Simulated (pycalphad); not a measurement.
Computed with pycalphad from the COST 507 light-alloy database (1999), at 1 atm. The database dates from 1999; later assessments differ in places, in temperatures and in the compounds included. Amounts are mole fractions of atoms.

Task: Give the equilibrium state of Zn-0.24Sn (at.%) at 650 K.

Result: HCP_ZN, fraction 0.998, with 0.20 Sn at.%; LIQUID, fraction 0.002, with 15.3 Sn at.%.

Task: Give the equilibrium state of Zn-0.24Sn (at.%) at 450 K.

Result: HCP_ZN, fraction 0.998, with 0.03 Sn at.%; BCT_A5, fraction 0.002, with 99.48 Sn at.%.

HCP_ZN is hcp (Zn); BCT_A5 is bct (Sn).
